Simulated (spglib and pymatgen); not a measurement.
Given:

```
CELL_PARAMETERS angstrom
     11.69117     0.00000     0.00000
      0.00000    10.04493     0.00000
     -5.63818     0.00000    10.00485
ATOMIC_POSITIONS crystal
  K  0.82330 0.39210 0.70330
  K  0.17670 0.60790 0.29670
  K  0.17670 0.89210 0.79670
  K  0.82330 0.10790 0.20330
  K  0.85510 0.03290 0.81670
  K  0.14490 0.96710 0.18330
  K  0.14490 0.53290 0.68330
  K  0.85510 0.46710 0.31670
  Na 0.51020 0.15970 0.57610
  Na 0.48980 0.84030 0.42390
  Na 0.48980 0.65970 0.92390
  Na 0.51020 0.34030 0.07610
  Na 0.99280 0.17750 0.57280
  Na 0.00720 0.82250 0.42720
  Na 0.00720 0.67750 0.92720
  Na 0.99280 0.32250 0.07280
  Na 0.42400 0.47540 0.62200
  Na 0.57600 0.52460 0.37800
  Na 0.57600 0.97540 0.87800
  Na 0.42400 0.02460 0.12200
  Na 0.33200 0.22220 0.76150
  Na 0.66800 0.77780 0.23850
  Na 0.66800 0.72220 0.73850
  Na 0.33200 0.27780 0.26150
  Zn 0.75650 0.53530 0.98790
  Zn 0.24350 0.46470 0.01210
  Zn 0.24350 0.03530 0.51210
  Zn 0.75650 0.96470 0.48790
  Sn 0.83850 0.72440 0.57690
  Sn 0.16150 0.27560 0.42310
  Sn 0.16150 0.22440 0.92310
  Sn 0.83850 0.77560 0.07690
  Sn 0.64790 0.30830 0.88530
  Sn 0.35210 0.69170 0.11470
  Sn 0.35210 0.80830 0.61470
  Sn 0.64790 0.19170 0.38530
```

What is the symmetry of this crystal? Give space group, standard cell and sites.

Monoclinic, point group 2/m, Pearson symbol mP36; the primitive cell holds 36 atoms. Sites, in one of the equivalent choices of origin:

Space group P2₁/c (No. 14); a = 11.691 Å, b = 10.045 Å, c = 11.484 Å, α = 90.00°, β = 119.40°, γ = 90.00°

```
atom  site  symmetry       x       y       z
----  ----  --------  ------  ------  ------
K       4e         1  0.1767  0.6079  0.2967
K       4e         1  0.1449  0.9671  0.1833
Na      4e         1  0.5102  0.3403  0.0761
Na      4e         1  0.0072  0.8225  0.4272
Na      4e         1  0.4240  0.0246  0.1220
Na      4e         1  0.3320  0.2778  0.2615
Zn      4e         1  0.2435  0.4647  0.0121
Sn      4e         1  0.1615  0.2756  0.4231
Sn      4e         1  0.3521  0.6917  0.1147
```

Coordinates from mp-1211956 of the Materials Project (computed, not measured). (spglib and pymatgen; tolerance 0.01 Å.)
